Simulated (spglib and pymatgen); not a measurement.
```
Dy2Ni12As7
1.0
    9.36215     0.00000     0.00000
   -4.68108     8.10786     0.00000
    0.00000     0.00000     3.83174
Dy Ni As
2 12 7
Direct
  0.66667   0.33333   0.00000
  0.33333   0.66667   0.50000
  0.05647   0.61883   0.00000
  0.56237   0.94353   0.00000
  0.38117   0.43763   0.00000
  0.27917   0.12733   0.00000
  0.84817   0.72083   0.00000
  0.87267   0.15183   0.00000
  0.42577   0.04743   0.50000
  0.62167   0.57423   0.50000
  0.95257   0.37833   0.50000
  0.09517   0.88413   0.50000
  0.78897   0.90483   0.50000
  0.11587   0.21103   0.50000
  0.28717   0.88253   0.00000
  0.59537   0.71283   0.00000
  0.11747   0.40463   0.00000
  0.40647   0.29653   0.50000
  0.89007   0.59353   0.50000
  0.70347   0.10993   0.50000
  0.00000   0.00000   0.00000
```

**Question.** Give the reciprocal lattice vectors (with 2π) and the volume of the Brillouin zone.

**Answer.** rows in 1/Å:
```
0.6711  0.3875  0.0000
0.0000  0.7749  0.0000
0.0000  0.0000  1.6398
```

Zone volume 0.8528 Å⁻³.

**Question.** Reduce the Γ-centred 3×3×6 Monkhorst–Pack mesh by symmetry and time reversal: how many points are left?

**Answer.** 12 of 54.

**Question.** Give a standard band path and its points in this reciprocal basis.

**Answer.** This is not unique; one that fits is the path of Hinuma et al. (seekpath, lattice type hP2): Γ–M, M–K, K–Γ, Γ–A, A–L, L–H, H–A, L–M, H–K.

```tsv
point	k1	k2	k3
Γ	0.0000	0.0000	0.0000
M	0.5000	0.0000	0.0000
K	0.3333	0.3333	0.0000
A	0.0000	0.0000	0.5000
L	0.5000	0.0000	0.5000
H	0.3333	0.3333	0.5000
```

Coordinates from mp-1191758 of the Materials Project (computed, not measured). By spglib and pymatgen, symprec 0.01 Å.
